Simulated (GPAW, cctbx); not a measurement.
## What do these deviations say about the bonding?

Na4Br3Cl, Pm-3m (no. 221), a = 5.9550 Å, b = 5.9550 Å, c = 5.9550 Å, α = 90.00°, β = 90.00°, γ = 90.00°.

| atom | mult. | x | y | z |
| --- | --- | --- | --- | --- |
| Br1 | 3 | 0 | 0 | 1/2 |
| Cl1 | 1 | 1/2 | 1/2 | 1/2 |
| Na1 | 3 | 1/2 | 0 | 1/2 |
| Na2 | 1 | 0 | 0 | 0 |

The cell is our own: ordered rocksalt alloy in the eight-atom cube, 3 of 4 Cl sites given to Br.

Absolute values of the static structure factors of the conventional cell from DFT (PBE, GPAW) against free spherical atoms, in electrons:

| hkl | d (Å) | free atoms | crystal |
| --- | --- | --- | --- |
| 010 | 5.955 | 17.43 | 17.40 |
| 011 | 4.211 | 16.96 | 16.91 |
| 111 | 3.438 | 68.40 | 69.16 |
| 020 | 2.978 | 135.80 | 136.25 |
| 021 | 2.663 | 15.94 | 15.90 |
| 121 | 2.431 | 15.67 | 15.63 |
| 022 | 2.105 | 120.52 | 120.41 |
| 122 | 1.985 | 14.98 | 14.96 |
| 030 | 1.985 | 14.98 | 14.98 |
| 031 | 1.883 | 14.78 | 14.77 |

**Question.** Which way does charge move, and which reflections show it best?

Project each element's phase sum on the total phase. |F| rises if density moves to atoms that scatter in phase and falls if it moves to atoms that scatter against it; the rule is for low angles, since changes of shape take over beyond. Where all elements are in phase the terms compete, and the compactness of the donor's and the acceptor's density matters too.

| hkl | Br in phase | Cl in phase | Na in phase | change (e) | (%) |
| --- | --- | --- | --- | --- | --- |
| 010 | +1.0 | -1.0 | 0.0 | -0.03 | -0.2 |
| 011 | +1.0 | -1.0 | 0.0 | -0.04 | -0.3 |
| 111 | +3.0 | +1.0 | -4.0 | +0.76 | +1.1 |
| 020 | +3.0 | +1.0 | +4.0 | +0.45 | +0.3 |
| 021 | +1.0 | -1.0 | 0.0 | -0.04 | -0.3 |
| 121 | +1.0 | -1.0 | 0.0 | -0.04 | -0.2 |
| 022 | +3.0 | +1.0 | +4.0 | -0.11 | -0.1 |
| 122 | +1.0 | -1.0 | 0.0 | -0.02 | -0.1 |

Low-angle reflections that set elements apart and change by more than 0.05 e: 111 (010, 011, 021, 121 and 122 hardly move and tell little). The sign fits a gain of density on Br and Cl and a loss on Na. The best witness is 111, +1.1 %, where Cl enters with +1.0. The real-space density agrees: Voronoi charges Br -0.24, Cl -0.29, Na +0.25 e. The shortest bond, Br–Na, has Δρ = +0.01 e/Å³ at its midpoint, which with the charge transfer marks a mainly ionic contact.

Run times and hardware (Na4Br3Cl), on shared hosts:

| program | run | level | atoms | k-mesh | cutoff | hardware | wall time |
| --- | --- | --- | --- | --- | --- | --- | --- |
| GPAW | relaxation | PBE | 8 | 4×4×4 | 650 eV | 4 MPI ranks of AMD EPYC 7B13 (Zen 3) | 17 s |
| GPAW | SCF and density | PBE | 8 | 4×4×4 | 600 eV | 4 MPI ranks of AMD EPYC 7B13 (Zen 3) | 18 s |
| cctbx | structure factors | – | – | – | – | 1 thread of AMD EPYC 7B13 (Zen 3) | 0.39 s |

Each time is that of one step. Some steps read the files of earlier runs, which need not all be listed here.
